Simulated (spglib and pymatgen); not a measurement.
Film: Ta3Be2, P4/mbm (No. 127), a = b = 6.5111 Å, c = 3.3287 Å, α = β = γ = 90.00°.

Substrate: Pt, Fm-3m (No. 225), a = b = c = 3.9432 Å, α = β = γ = 90.00°; face (001).

Task: Find a small coincidence cell for low-index faces of Ta3Be2 on Pt (001), and its misfit.

Result: This is not unique; one that fits is lattice matching after Zur and McGill, cells up to 250 Å², about 3 % in length and 1 % in angle, strain as put on the film; geometry alone, chemistry at the interface ignored.

```
film face  film meshes  substrate meshes  area (Å²)  side 1 (Å)  side 2 (Å)  angle (°)  strain 1 (%)  strain 2 (%)
---------  -----------  ----------------  ---------  ----------  ----------  ---------  ------------  ------------
(001)                5                26      202.1       14.22       14.22       90.0          -2.3          -2.3
(100)                9                26      202.1       10.05       20.11       90.0          +0.7          +2.9
(110)             none                 –          –           –           –          –             –             –
(101)                3                19      147.7       10.05       15.02       78.1          +2.7          +0.5
```

Pt: Coordinates from mp-126 of the Materials Project (computed, not measured).

Coordinates from mp-1078957 of the Materials Project (computed, not measured). Analysis: spglib and pymatgen, 0.01 Å.
